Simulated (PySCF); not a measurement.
Gas-phase reaction: 4 PO ⇌ P4 + 4 O

Computed with PySCF and rigid-rotor harmonic-oscillator thermochemistry at 1 bar. 'Table' is the NASA 1993 thermochemical table (part measured, part estimated). † marks an energy on the PBE0/def2-TZVP geometry and frequencies; other levels use their own. MP2 and CCSD(T) freeze the core. 6-31G* has spherical d functions here. Open shells (unrestricted): PO (multiplicity 2, electronic degeneracy 4), O (multiplicity 3, electronic degeneracy 9); the rest are closed-shell singlets. Spin-orbit splitting is ignored; it lowers the true energy and changes the entropy of PO, O. B3LYP is the form with VWN-RPA correlation. MP2 isn't extrapolated to the basis-set limit; its ΔH°(298 K) is 1088.5 kJ in def2-SVP and 1192.3 kJ in def2-TZVPP. CCSD(T) isn't extrapolated to the basis-set limit; its ΔH°(298 K) is 1000.5 kJ in def2-SVP and 1112.9 kJ in def2-TZVPP. The harmonic model lacks anharmonicity and excited electronic states, which grow with temperature; levels with a mode under 35 cm⁻¹ are left out. The table's entry may be an old estimate for PO, P4 (not checked at source).

```csv
level,"ΔH°(298 K), kJ",minus table,"ΔG°(1400 K), kJ"
table,1174.0,-,1098.9
B3LYP/6-31G*,1138.8,-35.2,1065.2
BLYP/def2-TZVP†,1342.1,168.1,1270.1
CCSD(T)/def2-SVP†,1000.5,-173.5,928.4
HF/6-31G*,404.6,-769.4,332.7
MP2/def2-SVP†,1088.5,-85.5,1016.4
MP2/def2-TZVPP†,1192.3,18.3,1120.2
PBE/def2-TZVP†,1248.3,74.3,1176.2
PBE0/def2-TZVP,1071.2,-102.8,999.2
ωB97M-V/def2-TZVP†,1172.5,-1.5,1100.4
ωB97X-V/def2-TZVP†,1152.8,-21.2,1080.8
```
